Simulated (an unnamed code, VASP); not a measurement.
## Cross-check of CdS (Greenockite) between VASP and the unnamed code

Wanted: the spread between two codes on one cell, functional and k mesh. The cell comes out of the VASP series on this material, whose earlier steps may have relaxed, scaled or displaced it; both programs get it as it stands.

Main program and level: unnamed code; plane waves, with VASP 6.6.1 beside it; relaxation of cell and atoms at LDA.

## (1) The starting structure

It takes space group P6_3mc (No. 186, hexagonal). The conventional cell has a = 4.083 Å, b = 4.083 Å, c = 6.655 Å, α = 90.00°, β = 90.00°, γ = 120.00°. Nearest to Cd lie 4 S at 2.50 Å. S has 4 Cd at 2.50 Å nearest. Farther neighbours and most contacts between anions are not listed.

## (2) the unnamed code: relaxation of cell and atoms, LDA

The unnamed code runs on its default PAW (the set named soft_2) files.

The relaxed volume is the usual yardstick between codes: its relative difference is about their pressure difference at one cell divided by the bulk modulus.

input.yaml

```yaml
crystal:
  lattice:
    - [4.0827005159, 0.0, 0.0]
    - [-2.0413502579, 3.5357223628, 0.0]
    - [0.0, 0.0, 6.6551851882]
  atoms:
    - { symbol: Cd, position: [0.6666666667, 0.3333333333, 0.4995805106] }
    - { symbol: Cd, position: [0.3333333333, 0.6666666667, 0.9995805106] }
    - { symbol: S, position: [0.6666666667, 0.3333333333, 0.8754194894] }
    - { symbol: S, position: [0.3333333333, 0.6666666667, 0.3754194894] }
hamiltonian:
  xc: lda
  pseudopotentials: { kind: paw }
kpoints:
  mp_grid: { grid: [6, 6, 4] }
scf:
  occupations: { method: gaussian, width: 0.03 }
relax:
  f_tol: 0.01
  max_steps: 60
  cell: { stress_tol: 0.05 }
output:
  forces: true
  stress: true
  write_density: true
  write_potential: true
  elf: true
  volumetric_format: npy
```

Run with:

```bash
dft run input.yaml --threads 4 --pin off --max-ram 9216MiB --backend cpu --events-out ev --progress --plain --runs-dir out
```

Numbers of over 12 decimals in the logs are rounded to 6 here.

What it wrote:

```text
Engine: dft, x86_64-unknown-linux-gnu
Pseudopotentials: kind: paw
Pseudopotential: Cd, paw, valence charge 20, recommended cutoff 420 eV (normal), Cd.paw
Pseudopotential: S, paw, valence charge 6, recommended cutoff 420 eV (normal), S.paw
Functional definition: SPW92
  exchange = slater_x
  correlation = pw_c
Crystal: 4 atoms, lattice volume = 96.070 Å³
Basis set: ecut = 420 eV, 1847 PW (Γ)
Bands: 32, of which v1, the nominal top of the filled ones, is band 26 counted from 1 (25 counted from 0)
Symmetry: 12 space group operations
Space group: P63mc (ITA 186), of the structure as read, at distance tolerance 4.6e-5 Å
k-points: 21 of 144 (time reversal used)
Non-local potential: Cd, projectors of the file, l = 0: 3, l = 1: 2, l = 2: 2, l = 3: 1
Non-local potential: S, projectors of the file, l = 0: 2, l = 1: 2, l = 2: 2
PAW form: soft (Blöchl's): semilocal exchange-correlation on the pseudo side does not see the compensation charge
PAW frozen core: Cd, regenerated for the run's functional, and the local potential with it (the file was generated under x = pbe(κ = 0.804, μ = 0.219515), c = pbe(β = 0.066725))
PAW frozen core: S, regenerated for the run's functional, and the local potential with it (the file was generated under x = pbe(κ = 0.804, μ = 0.219515), c = pbe(β = 0.066725))
PAW one-centre angular grid: Cd, 590 points (default); XC on 64 Gauss nodes
PAW one-centre angular grid: S, 110 points (default); XC on 64 Gauss nodes
Initial density: superposition of atomic densities (neutral atoms: chi_scale 0, normalization atom), corrected by the library's trained network
Initial wavefunctions: pseudopotential atomic-orbital guess
Functional: x = slater, c = lda
SCF iter   1: F=—  HF=-17977.310336 eV  |F-HF|=—  |Δ(HF+E_count)|=         —  Δρ=8.31e-3  dr2=6.27e-2  ethr=1.77e-3  ⟨swp⟩=6.2  Hψ=2735  notcnv=0
preconditioner: auto → Resta (q_TF=auto, 2.463 Å⁻¹)  ε∞=4.9  [insulator: Δε(μ)=0.917 eV  Ē_g=11.578 eV  σ=0.030 eV  W_gap=1.00  n_scr=22 (ndim 8)  ℏωp=22.7 eV  f_vac=0.118  D(μ)=0.00/eV (n_scr^D=0)  ε∞_Penn≈4.9]
SCF iter   2: F=—  HF=-17977.293605 eV  |F-HF|=—  |Δ(HF+E_count)|=   1.67e-2  Δρ=3.44e-3  dr2=1.18e-2  ethr=1.21e-4  ⟨swp⟩=3.0  Hψ=1403  notcnv=0  defer=35
SCF iter   3: F=—  HF=-17977.290133 eV  |F-HF|=—  |Δ(HF+E_count)|=   3.47e-3  Δρ=9.49e-4  dr2=7.61e-4  ethr=2.27e-5  ⟨swp⟩=2.0  Hψ=755  notcnv=0  defer=35
SCF iter   4: F=—  HF=-17977.289990 eV  |F-HF|=—  |Δ(HF+E_count)|=   1.43e-4  Δρ=2.55e-4  dr2=8.16e-5  ethr=1.46e-6  ⟨swp⟩=2.0  Hψ=1015  notcnv=0  defer=35
SCF iter   5: F=—  HF=-17977.290002 eV  |F-HF|=—  |Δ(HF+E_count)|=   1.23e-5  Δρ=7.16e-5  dr2=6.21e-6  ethr=1.57e-7  ⟨swp⟩=2.9  Hψ=1104  notcnv=0  defer=35
SCF iter   6: F=—  HF=-17977.290005 eV  |F-HF|=—  |Δ(HF+E_count)|=   3.25e-6  Δρ=1.27e-5  dr2=2.15e-7  ethr=1.19e-8  ⟨swp⟩=2.2  Hψ=796  notcnv=0  defer=35
SCF iter   7: F=-17977.290006 eV  HF=-17977.290006 eV  |F-HF|=2.67e-9  |Δ(HF+E_count)|=   1.43e-7  Δρ=3.04e-6  dr2=9.24e-9  ethr=1.92e-10  ⟨swp⟩=7.5  Hψ=3632  notcnv=0
SCF 1 converged in 7 iterations: F = -17977.290006 eV  dr2 = 9.24e-9
  greatest PAW one-centre occupation: 1.000 electrons in one spin orbital (limit 2), on the Cd atom at site 1 (counted from 0), in its partial waves of l = 0
relax step   1: F+E_penalty+E_count = -17977.29000560 eV  Δ(F+E_penalty+E_count) = +0.000e0 eV  max|allowed force component| = 5.228e-3 eV/Å  Δτ_max = 0.0000 Å  P = -0.463 GPa  Ω = 96.070 Å³  (7 SCF iters, dr2 threshold 1.00e-7 eV, accepted)
[...]
relax step   2: F+E_penalty+E_count = -17977.29105122 eV  Δ(F+E_penalty+E_count) = -1.046e-3 eV  max|allowed force component| = 2.627e-3 eV/Å  Δτ_max = 0.0006 Å  P = +0.002 GPa  Ω = 95.403 Å³  energy of the carried Pulay correction = +7.063e-5 eV  (4 SCF iters, dr2 threshold 4.00e-7 eV, accepted)
[...]
relax step   3: F+E_penalty+E_count = -17977.29097974 eV  Δ(F+E_penalty+E_count) = +7.149e-5 eV  max|allowed force component| = 2.620e-3 eV/Å  Δτ_max = 0.0000 Å  P = +0.002 GPa  Ω = 95.403 Å³  stress off target by 1.08e-2 GPa  SCF on the basis re-selected at this cell (its energy is not comparable with the rows above)  (5 SCF iters)
basis re-selected at this cell: Δ(F+E_penalty+E_count) = +7.149e-5 eV, ΔP = +0.000 GPa vs the last step (what re-selecting the basis moved, of the pressure what is left beyond the Pulay correction that the steps carried, after the strain that the cell walked since its last selection, with what the two solves' SCF thresholds leave and, on support functions, any second-order correction that the steps lacked; it is no m [...]
SCF converged after 5 iterations
Free energy (F): -17977.290980 eV
Harris-Foulkes:  -17977.290980 eV  (|F-HF|=3.64e-12)
Internal energy: -17977.290980 eV  (E = F + TS)
E sigma→0 (E₀):  -17977.290980 eV
Fermi energy:    7.714874 eV
--- Per-component energies (eV) ---
  E_band       = -1003.643532
  E_kinetic    = 1225.811118
  E_local      = -7927.999079  (includes V_loc(G=0)·N_el)
  E_nonlocal   = 140.821169
  E_hartree    = 3635.021550
  E_xc         = -543.909945
  E_vxc        = -618.742972  (∫ρ·V_xc dr)
  E_paw        = -9032.466014  (= ΣΔE_a)
  E_vpaw       = -1093.576879  (= ΣTr[D̂ρ^β])
  E_aug_tail   = 0.000026  (compensation charges beyond the density's cutoff)
  E_ewald      = -5476.409338
  E_core_change = 1.839533  (= ΣΔE_core)
  E_smearing   = -0.000000  (= −TS)
  E_closure    = 0.000000  (closes the sum)
  Σ components = -17977.290980   (vs F -17977.290980, Δ=0.00e0)
--- Forces (eV/Å), atoms counted from 1 ---
  atom   1  Cd    -0.00000000    -0.00000000    -0.00262052
  atom   2  Cd     0.00000000     0.00000000    -0.00262052
  atom   3  S     -0.00000000    -0.00000000     0.00262019
  atom   4  S      0.00000000     0.00000000     0.00262019
  max |Σ_I F_I| component: 6.69e-7 eV/Å
--- Stress (GPa, compression-positive) ---
       -0.002132      -0.000000       0.000000
       -0.000000      -0.002132       0.000000
        0.000000       0.000000       0.010791
  P = ⅓ Tr σ = 0.0022 GPa (0.022 kbar)
--- Band table (eV; the first three rows and the last of 21) ---
  k-point 0: bands = [... 22 lower, 6.3673, 7.1401, 7.2018, 7.2018, 8.2273, 9.8091, 13.4690, 13.4690, ... 2 higher]
  k-point 1: bands = [... 22 lower, 6.4817, 6.4817, 7.0709, 7.0709, 9.1735, 9.8880, 13.2596, 13.5429, ... 2 higher]
  k-point 2: bands = [... 22 lower, 6.7680, 6.7680, 6.7680, 6.7680, 9.9060, 9.9060, 13.1851, 13.1851, ... 2 higher]
  k-point 20: bands = [... 22 lower, 4.5156, 4.5156, 5.9560, 5.9560, 11.4550, 11.4550, 13.0610, 13.0610, ... 2 higher]
--- Relaxed structure (2 steps of the walk, 2 accepted, 1 SCFs on fresh bases) ---
  F+E_penalty+E_count = -17977.29097974 eV   max|allowed force component| = 2.620e-3 eV/Å   (the final SCF, on the basis selected at the relaxed cell)
  cell:  # Å, volume = 95.4025 Å³
    - [4.073917, -2.8805459943109912e-11, 0]
    - [-2.036959, 3.528116, 0]
    - [0.0, 0, 6.637503]
  atoms:
    - { symbol: Cd, position: [0.666667, 0.333333, 0.499493] }
    - { symbol: Cd, position: [0.333333, 0.666667, 0.999493] }
    - { symbol: S, position: [0.666667, 0.333333, 0.875507] }
    - { symbol: S, position: [0.333333, 0.666667, 0.375507] }
```

It took 3.8 s on 4 threads of Intel Xeon Platinum 8488C (Sapphire Rapids), shared host; peak memory 0.42 GiB.

## (3) VASP: relaxation of cell and atoms, LDA

The same cell, functional (in two slightly different forms), mesh and smearing now go to VASP, with its own data sets and cutoff.

Lines of VASP's logs that name or quote its potential files are left out.

INCAR

```
SYSTEM = CdS
PREC = Accurate
ENCUT = 450
EDIFF = 1E-06
NELM = 100
ISMEAR = 0
SIGMA = 0.03
LREAL = .FALSE.
ALGO = Normal
GGA = CA
NBANDS = 24
LORBIT = 11
LWAVE = .FALSE.
LCHARG = .FALSE.
KPAR = 4
IBRION = 2
NSW = 50
ISIF = 3
EDIFFG = -0.01
```

POSCAR

```
CdS
1.0
    4.0827005159      0.0000000000      0.0000000000
   -2.0413502579      3.5357223628      0.0000000000
    0.0000000000      0.0000000000      6.6551851882
Cd S
2 2
Direct
    0.6666666667      0.3333333333      0.4995805106
    0.3333333333      0.6666666667      0.9995805106
    0.6666666667      0.3333333333      0.8754194894
    0.3333333333      0.6666666667      0.3754194894
```

KPOINTS

```
Automatic mesh
0
Gamma
6 6 4
0 0 0
```

PAW data sets: Cd and S (LDA family, release 64).

Run with:

```bash
mpirun -np 4 vasp_std
```

What it wrote:

```text
[banner, memory and clock lines left out]
running    4 mpi-ranks, on    1 nodes
 distrk:  each k-point on    1 cores,    4 groups
 distr:  one band on    1 cores,    1 groups

 POSCAR found type information on POSCAR CdS
 POSCAR found :  2 types and       4 ions
 LDA part: xc-table for (Slater(with rela. corr.)+CA(PZ))
 , standard interpolation
 POSCAR, INCAR and KPOINTS ok, starting setup
 FFT: planning ... GRIDC
 FFT: planning ... GRID_SOFT
 FFT: planning ... GRID
 WAVECAR not read
 entering main loop
       N       E                     dE             d eps       ncg     rms          rms(c)
DAV:   1     0.230592065152E+03    0.23059E+03   -0.16436E+04  1008   0.124E+03
DAV:   2    -0.404877968274E+01   -0.23464E+03   -0.22838E+03  1184   0.327E+02
DAV:   3    -0.157320482570E+02   -0.11683E+02   -0.11618E+02  1200   0.747E+01
DAV:   4    -0.158416881813E+02   -0.10964E+00   -0.10961E+00  1200   0.713E+00
DAV:   5    -0.158436087274E+02   -0.19205E-02   -0.19205E-02  1264   0.897E-01    0.123E+01
DAV:   6    -0.148630531045E+02    0.98056E+00   -0.20591E+00  1344   0.160E+01    0.940E+00
DAV:   7    -0.148306013513E+02    0.32452E-01   -0.76474E-01  1168   0.498E+00    0.364E+00
DAV:   8    -0.148163735844E+02    0.14228E-01   -0.12875E-01  1200   0.363E+00    0.562E-01
DAV:   9    -0.148146770587E+02    0.16965E-02   -0.20184E-02  1288   0.187E+00    0.157E-01
DAV:  10    -0.148144046447E+02    0.27241E-03   -0.12268E-03  1288   0.408E-01    0.784E-02
DAV:  11    -0.148144162383E+02   -0.11594E-04   -0.11505E-04  1200   0.684E-02    0.922E-02
DAV:  12    -0.148144377444E+02   -0.21506E-04   -0.61323E-05  1128   0.379E-02    0.148E-01
DAV:  13    -0.148145632497E+02   -0.12551E-03   -0.18543E-04  1104   0.692E-02    0.351E-01
DAV:  14    -0.148149868148E+02   -0.42357E-03   -0.45759E-04  1064   0.938E-02    0.616E-01
DAV:  15    -0.148148285881E+02    0.15823E-03   -0.49882E-05  1064   0.403E-02    0.531E-01
DAV:  16    -0.148147589012E+02    0.69687E-04   -0.16120E-05  1120   0.177E-02    0.480E-01
DAV:  17    -0.148144629218E+02    0.29598E-03   -0.44687E-04  1040   0.905E-02    0.160E-01
DAV:  18    -0.148144266289E+02    0.36293E-04   -0.11220E-04  1176   0.493E-02    0.138E-02
DAV:  19    -0.148144261107E+02    0.51827E-06   -0.13562E-06   936   0.650E-03
   1 F= -.14814426E+02 E0= -.14814426E+02  d E =-.148144E+02
 curvature:   0.00 expect dE= 0.000E+00 dE for cont linesearch  0.000E+00
 trial: gam= 0.00000 g(F)=  0.336E-05 g(S)=  0.571E-04 ort = 0.000E+00 (trialstep = 0.100E+01)
 search vector abs. value=  0.604E-04
 bond charge predicted
       N       E                     dE             d eps       ncg     rms          rms(c)
DAV:   1    -0.148151480003E+02   -0.72137E-03   -0.15899E-02  1096   0.133E+00    0.200E-01
DAV:   2    -0.148145072750E+02    0.64073E-03   -0.18524E-03  1120   0.549E-01    0.715E-02
DAV:   3    -0.148144516745E+02    0.55601E-04   -0.16730E-04  1168   0.112E-01    0.633E-02
DAV:   4    -0.148144428392E+02    0.88353E-05   -0.10862E-05  1016   0.264E-02    0.129E-02
DAV:   5    -0.148144411080E+02    0.17312E-05   -0.56697E-06   912   0.297E-02    0.424E-03
DAV:   6    -0.148144411403E+02   -0.32229E-07   -0.53658E-07   528   0.679E-03
   2 F= -.14814441E+02 E0= -.14814441E+02  d E =-.150296E-04
 trial-energy change:   -0.000015  1 .order   -0.000017   -0.000060    0.000026
 step:   0.6964(harm=  0.6964)  dis= 0.00014  next Energy=   -14.814447 (dE=-0.210E-04)
 reached required accuracy - stopping structural energy minimisation
```

Hardware: 4 MPI ranks of AMD EPYC 7R43 (Zen 3), shared host.

Parts of OUTCAR (step 3):

```text
ion  position               nearest neighbor table
   1  0.667  0.333  0.500-   4 2.50   4 2.50   4 2.50   3 2.50
   2  0.333  0.667  1.000-   3 2.50   3 2.50   3 2.50   4 2.50
   3  0.667  0.333  0.875-   2 2.50   2 2.50   2 2.50   1 2.50
   4  0.333  0.667  0.375-   1 2.50   1 2.50   1 2.50   2 2.50

  LATTYP: Found a hexagonal cell.
 ALAT       =     4.0827005159
 C/A-ratio  =     1.6300938955

 Subroutine GETGRP returns: Found 12 space group operations
 (whereof  6 operations were pure point group operations)

The static configuration has the point symmetry C_3v.
 The point group associated with its full space group is C_6v.

 Found     21 irreducible k-points:

   k-points           NKPTS =     21   k-points in BZ     NKDIM =     21   number of bands    NBANDS=     24

   dimension x,y,z NGX =    28 NGY =   28 NGZ =   48
   dimension x,y,z NGXF=    56 NGYF=   56 NGZF=   96

   ENCUT  =  450.0 eV  33.07 Ry    5.75 a.u.   7.06  7.06 11.51*2*pi/ulx,y,z

   NELECT =      36.0000    total number of electrons

 k-points in reciprocal lattice and weights: Automatic mesh
   0.00000000  0.00000000  0.00000000       0.007
   0.16666667 -0.00000000  0.00000000       0.042
   0.33333333  0.00000000  0.00000000       0.042
   0.50000000  0.00000000  0.00000000       0.021
   0.16666667  0.16666667  0.00000000       0.042
   0.33333333  0.16666667  0.00000000       0.083
   0.33333333  0.33333333  0.00000000       0.014
   0.00000000  0.00000000  0.25000000       0.014
   0.16666667 -0.00000000  0.25000000       0.083
[...]
0.33333333  0.16666667  0.50000000       0.083
   0.33333333  0.33333333  0.50000000       0.014

 average (electrostatic) potential at core
       1 -39.8914       2 -39.8914       3 -89.6120       4 -89.6120

 E-fermi :   1.5704

 k-point     1 :       0.0000    0.0000    0.0000
  band No.  band energies     occupation
    ...
     14       0.6041      2.00000
     15       0.6041      2.00000
     16       1.3706      2.00000
     17       1.4322      2.00000
     18       1.4322      2.00000
     19       2.4732      0.00000
     20       4.0590      0.00000
     21       7.7202      0.00000
     22       7.7202      0.00000
     23       8.0016      0.00000
    ...

 k-point     2 :       0.1667   -0.0000    0.0000
  band No.  band energies     occupation
    ...
     14      -0.4584      2.00000
     15       0.1389      2.00000
     16       0.2551      2.00000
     17       1.1493      2.00000
     18       1.2243      2.00000
     19       3.6778      0.00000
     20       4.9777      0.00000
     21       6.9748      0.00000
     22       8.0632      0.00000
     23       8.1080      0.00000
    ...

 k-point     3 :       0.3333    0.0000    0.0000
  band No.  band energies     occupation
    ...
     14      -1.7825      2.00000
     15      -1.2970      2.00000
     16      -0.3458      2.00000
     17       0.5099      2.00000
     18       0.8080      2.00000
     19       4.7590      0.00000
     20       5.2491      0.00000
     21       6.6041      0.00000
     22       7.4970      0.00000
     23       8.3603      0.00000
    ...

  Total        0.0223796      0.0223796      0.0124221      0.0000000      0.0000000     -0.0000000
  in kB        0.3737662      0.3737662      0.2074640      0.0000000      0.0000000     -0.0000000
  external PRESSURE =       0.3183321 kB  Pullay stress =       0.0000000 kB

  energy-cutoff  :      450.00
  volume of cell :       95.93
      direct lattice vectors                 reciprocal lattice vectors
     4.080699066 -0.000000000  0.000000000     0.245056051  0.141483177  0.000000000
    -2.040349533  3.533989057  0.000000000     0.000000000  0.282966354  0.000000000
     0.000000000  0.000000000  6.652152229    -0.000000000 -0.000000000  0.150327287

 POSITION                                       TOTAL-FORCE (eV/Angst)
 -----------------------------------------------------------------------------------
      2.04035      1.17800      3.32308        -0.000000     -0.000000     -0.001559
     -0.00000      2.35599      6.64916         0.000000     -0.000000     -0.001559
      2.04035      1.17800      5.82362        -0.000000      0.000000      0.001559
     -0.00000      2.35599      2.49755         0.000000     -0.000000      0.001559
 -----------------------------------------------------------------------------------
    total drift:                               -0.000000      0.000000      0.000201

  FREE ENERGIE OF THE ION-ELECTRON SYSTEM (eV)
  ---------------------------------------------------
  free  energy   TOTEN  =       -14.8144411403 eV

  energy  without entropy=      -14.8144411403  energy(sigma->0) =      -14.81444114

 reached required accuracy - stopping structural energy minimisation

 total charge
# of ion       s       p       d       tot
------------------------------------------
    1        0.447   0.355   9.554  10.355
    2        0.447   0.355   9.554  10.355
    3        1.322   2.393   0.000   3.714
    4        1.322   2.393   0.000   3.714
--------------------------------------------------
tot          3.537   5.494  19.109  28.140

[... 3 further parts left out ...]
```

The gap is read on the k-mesh alone, so it is an upper bound where the band edges lie off the mesh. The run keeps the 12 symmetry operations of its start, so it cannot find a distortion of lower symmetry.

## (4) Comparison

Known differences besides the PAW data sets themselves: the two LDA forms differ slightly; both relaxations stop at a tolerance, which leaves soft axes loose, and VASP keeps its plane-wave basis; the data sets hold 52 valence electrons in the unnamed code (default PAW (the set named soft_2) files) and 36 in VASP; the cutoff is 420 eV in the unnamed code and 450 eV in VASP; the unnamed code makes its cores anew for this functional, VASP keeps those of its LDA data sets; the unnamed code adds a Pulay correction to the stress that steers its cell, VASP none. Total energies have different zeros and are not compared.

The two programs side by side:

```csv
quantity,unnamed code,VASP,difference
volume (Å³),95.40,95.93,-0.55 %
"edge a after relaxation, in the typed setting (Å)",4.074,4.081,-0.17 %
"edge c after relaxation, in the typed setting (Å)",6.638,6.652,-0.22 %
```

The walks stopped with 0.00 GPa left in the unnamed code and 0.03 GPa in VASP; each walk ends within a tolerance, so the volume difference is uncertain by about these residues over the bulk modulus, most in soft cells.

## (5) What came out

- difference in volume (relaxation of cell and atoms, LDA): -0.55 %

What this shows: The difference in volume is -0.55 % (relaxation of cell and atoms, LDA), within the 1.2 % picked in this series as the mark of a large difference, as far as the stopping tolerances let one tell. How closely two codes agree says nothing of how well the functional describes the real material.

[Lines on the potential files, build, host, timing and source positions are cut from VASP's logs without a mark.]

[Logs are printed without paths, hosts, clocks, repeated set-up lines and the standing remarks that a program may print on its own settings, such as how far it seeks lower states.]

[Hosts, paths, dates, database ids (printed as entryN), source tags and the programs' standing remarks are cut or masked in the printed files.]
